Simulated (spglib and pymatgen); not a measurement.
# HfFeAs: a form to analyse

```cif
data_As4Fe4Hf4
_chemical_formula_sum 'Hf4 Fe4 As4'
_space_group_name_H-M_alt 'Pnma'
_space_group_IT_number 62
_space_group_name_Hall '-P 2ac 2n'
_cell_length_a 6.36858
_cell_length_b 3.87814
_cell_length_c 7.24318
_cell_angle_alpha 90.000
_cell_angle_beta 90.000
_cell_angle_gamma 90.000
loop_
_atom_site_label
_atom_site_type_symbol
_atom_site_symmetry_multiplicity
_atom_site_Wyckoff_symbol
_atom_site_fract_x
_atom_site_fract_y
_atom_site_fract_z
_atom_site_occupancy
Hf1 Hf 4 c 0.48385 0.25000 0.18775 1
Fe1 Fe 4 c 0.14925 0.75000 0.06245 1
As1 As 4 c 0.22487 0.25000 0.88349 1
```

Question: Which lines does a powder of this crystal give with Fe Kα radiation (λ = 1.93735 Å)?

Answer: Simulated powder pattern, Fe Kα, λ = 1.93735 Å (kinematic, ideal powder, no thermal factors, no anomalous dispersion; the 30 strongest lines at most, above 1 %, up to 2θ = 90°):

```tsv
2θ (°)	d (Å)	I/Imax (%)	hkl
23.37	4.783	4.0	(101)
31.03	3.622	9.8	(002)
32.92	3.419	24	(011)
35.42	3.184	8.5	(200)
35.84	3.148	2.2	(102)
37.52	3.012	1.6	(111)
46.36	2.461	5.8	(210)
46.70	2.444	64	(112)
47.79	2.391	24	(202)
49.13	2.330	100	(211)
50.82	2.258	28	(103)
56.41	2.050	24	(013)
56.78	2.037	14	(301)
59.53	1.951	7.6	(113)
59.94	1.939	30	(020)
63.87	1.831	7.1	(302)
64.97	1.803	2.1	(311)
69.03	1.709	2.6	(022)
71.59	1.656	4.7	(220)+(312)
74.83	1.594	8.3	(303)
74.95	1.592	5.4	(400)
75.13	1.589	14	(114)
75.96	1.574	1.6	(204)
80.05	1.506	12	(222)
82.25	1.473	1.9	(410)
82.38	1.471	15	(123)
83.30	1.458	5.2	(402)
84.31	1.443	8.5	(411)
86.59	1.413	8.5	(105)
87.21	1.405	9.0	(321)
```

Coordinates from mp-1212428 of the Materials Project (computed, not measured). (spglib and pymatgen; tolerance 0.01 Å.)
